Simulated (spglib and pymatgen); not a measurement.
Er5(MoO6)2: a form to analyse

```
Er5(MoO6)2
1.0
    6.13455    -2.97706     0.00000
    6.13455     2.97706     0.00000
   -2.17654     0.00000     6.96131
Er Mo O
5 2 12
Direct
  0.30030   0.30030   0.63620
  0.69970   0.69970   0.36380
  0.30940   0.30940   0.17700
  0.69060   0.69060   0.82300
  0.00000   0.00000   0.50000
  0.24700   0.75300   0.00000
  0.75300   0.24700   0.00000
  0.43460   0.90000   0.08630
  0.56540   0.10000   0.91370
  0.10000   0.56540   0.91370
  0.90000   0.43460   0.08630
  0.59620   0.09660   0.42650
  0.40380   0.90340   0.57350
  0.90340   0.40380   0.57350
  0.09660   0.59620   0.42650
  0.00170   0.00170   0.19150
  0.99830   0.99830   0.80850
  0.49960   0.49960   0.19910
  0.50040   0.50040   0.80090
```

Compute the reciprocal basis b1, b2, b3 (a_i·b_j = 2π δ_ij).

rows in 1/Å:
```
 0.5121  -1.0553   0.1601
 0.5121   1.0553   0.1601
 0.0000   0.0000   0.9026
```

Zone volume 0.9755 Å⁻³.

How many irreducible k-points remain of a Γ-centred 8×8×8 mesh, with time reversal?

150 of 512.

Structure: Materials Project mp-1105166, relaxed with DFT. By spglib and pymatgen, symprec 0.01 Å.
